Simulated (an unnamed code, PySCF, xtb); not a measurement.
Bonds broken one at a time in the series Si Br-H. All species are isolated molecules in the gas phase. Strings in code marks are SMILES.

Quantity: homolytic bond dissociation enthalpy at 298 K (no spin–orbit term), in kcal/mol. Enthalpy corrections at 298 K come from GFN2-xTB frequencies (xtb).

Level 1: frozen-core CCSD(T)/cc-pVTZ // B3LYP-D3(BJ)/def2-TZVP (unnamed code)
Level 2: PBE-D3(BJ)/def2-TZVP // B3LYP-D3(BJ)/def2-TZVP (PySCF)
Level 3: B3LYP/LANL2DZ // B3LYP-D3(BJ)/def2-TZVP (PySCF)
Level 4: HF/6-31G* // B3LYP-D3(BJ)/def2-TZVP (PySCF)

| species | level 2 | level 3 | level 4 |
|---|---|---|---|
| Br–Si bond of `Br[SiH2]Br`, giving `[Br]` and `[SiH2]Br` | 94.1 | 64.3 | 67.2 |
| Br–Si bond of `Br[SiH](Br)Br`, giving `Br[SiH]Br` and `[Br]` | 91.8 | 59.1 | 64.5 |
| Br–Si bond of `Br[Si](Br)(Br)Br`, giving `Br[Si](Br)Br` and `[Br]` | 88.5 | 52.5 | 61.3 |

What does level 1 give for each?


- Br–Si bond of `Br[SiH2]Br`, giving `[Br]` and `[SiH2]Br`: 92.4
- Br–Si bond of `Br[SiH](Br)Br`, giving `Br[SiH]Br` and `[Br]`: 91.0
- Br–Si bond of `Br[Si](Br)(Br)Br`, giving `Br[Si](Br)Br` and `[Br]`: 88.4
